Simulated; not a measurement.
The structure below was handed to an optimiser as a first guess. [Al(Me)2(OH2)]+ (intended: bonds 2 Al–C, 1 Al–O, 6 C–H, 2 H–O), bond Al1-C2 stretched by 0.9 A.

```xyz
12

Al    -0.0478    -0.1819     0.3128
C      2.2960     0.1137    -1.3104
H      2.9392    -0.7707    -1.2412
H      2.9121     0.9645    -0.9918
H      2.0605     0.2630    -2.3726
C     -1.1823    -0.7725     1.8088
H     -1.8668    -1.5804     1.5132
H     -1.7979     0.0381     2.2181
H     -0.5810    -1.1668     2.6353
O     -1.3171     0.8365    -0.6678
H     -1.1869     1.2596    -1.5287
H     -2.2280     0.9972    -0.3757
```
Charge +1, spin multiplicity 1.

Does this structure survive relaxation with PBE0/def2-TZVP, restricted, and what comes out?

After 26 energy evaluations the energy has fallen by 59.0 kcal/mol and the intended bonds are there. Against the start: Newly counted as bonds: Al1–C2 (2.87 → 1.92 Å). The end point (C2v): minimum.

Final geometry:
```xyz
12

Al     0.1036    -0.0866     0.0767
C      1.7406     0.0419    -0.9098
H      2.5254    -0.5482    -0.4299
H      2.0985     1.0745    -0.9711
H      1.6297    -0.3309    -1.9329
C     -0.8219    -0.8092     1.5904
H     -1.6714    -1.4303     1.2893
H     -1.2043    -0.0217     2.2474
H     -0.1533    -1.4360     2.1858
O     -1.1679     0.9753    -0.8651
H     -0.9886     1.4686    -1.6777
H     -2.0903     1.1029    -0.6030
```

Bonds are judged by distance (1.2 times the sum of covalent radii, 1.32 for bridging hydrogen, 1.5 where pieces are held stiffly; atoms across a flat four-ring of two O, N, S or halogen bridges, and doubly bridged s-block atoms, are not joined).
